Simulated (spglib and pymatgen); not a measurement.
Given:

```
CELL_PARAMETERS angstrom
     -2.34290     2.34290     5.34255
      2.34290    -2.34290     5.34255
      2.34290     2.34290    -5.34255
ATOMIC_POSITIONS crystal
  Na 0.50000 0.50000 0.00000
  Na 0.25000 0.75000 0.50000
  Sm 0.00000 0.00000 0.00000
  Sm 0.75000 0.25000 0.50000
  O  0.22074 0.22074 0.00000
  O  0.97074 0.47074 0.50000
  O  0.52926 0.02926 0.50000
  O  0.77926 0.77926 0.00000
```

Problem. Determine the space group and list the independent atoms.

Solution. Tetragonal, point group 4/mmm, Pearson symbol tI16; the primitive cell holds 8 atoms. Sites, in one of the equivalent choices of origin:

Space group I4₁/amd, origin choice 1 (No. 141); a = 4.686 Å, b = 4.686 Å, c = 10.685 Å, α = 90.00°, β = 90.00°, γ = 90.00°

```
atom  site  symmetry       x       y       z
----  ----  --------  ------  ------  ------
Na      4b      -4m2  0.0000  0.0000  0.5000
Sm      4a      -4m2  0.0000  0.0000  0.0000
O       8e      2mm.  0.0000  0.0000  0.2207
```

Structure: Materials Project mp-754027, relaxed with DFT. Analysis: spglib and pymatgen, 0.01 Å.
